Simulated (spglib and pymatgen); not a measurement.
## CsGaBr₄: a form to analyse

Input:

```
CELL_PARAMETERS angstrom
     12.28088     0.00000     0.00000
      0.00000     7.57122     0.00000
      0.00000     0.00000    10.03566
ATOMIC_POSITIONS crystal
  Cs 0.31890 0.75000 0.67105
  Cs 0.68110 0.25000 0.32895
  Cs 0.18110 0.25000 0.17105
  Cs 0.81890 0.75000 0.82895
  Ga 0.42912 0.75000 0.19235
  Ga 0.57088 0.25000 0.80765
  Ga 0.07088 0.25000 0.69235
  Ga 0.92912 0.75000 0.30765
  Br 0.90584 0.25000 0.57851
  Br 0.09416 0.75000 0.42149
  Br 0.59416 0.75000 0.07851
  Br 0.40584 0.25000 0.92149
  Br 0.08267 0.49822 0.83181
  Br 0.91733 0.50178 0.16819
  Br 0.41733 0.50178 0.33181
  Br 0.58267 0.49822 0.66819
  Br 0.58267 0.00178 0.66819
  Br 0.41733 0.99822 0.33181
  Br 0.91733 0.99822 0.16819
  Br 0.08267 0.00178 0.83181
  Br 0.77882 0.75000 0.45003
  Br 0.22118 0.25000 0.54997
  Br 0.72118 0.25000 0.95003
  Br 0.27882 0.75000 0.04997
```

Find the space group, the conventional cell and the occupied Wyckoff positions.

Orthorhombic, point group mmm, Pearson symbol oP24; the primitive cell holds 24 atoms. Sites, in one of the equivalent choices of origin:

Space group Pnma (No. 62); a = 12.2809 Å, b = 7.5712 Å, c = 10.0357 Å, α = β = γ = 90.00°

```tsv
atom	site	symmetry	x	y	z
Cs	4c	.m.	0.1811	0.2500	0.1711
Ga	4c	.m.	0.0709	0.2500	0.6924
Br	4c	.m.	0.0942	0.7500	0.4215
Br	8d	1	0.0827	0.0018	0.8318
Br	4c	.m.	0.2212	0.2500	0.5500
```

Structure: Materials Project mp-672251, relaxed with DFT. By spglib and pymatgen, symprec 0.01 Å.
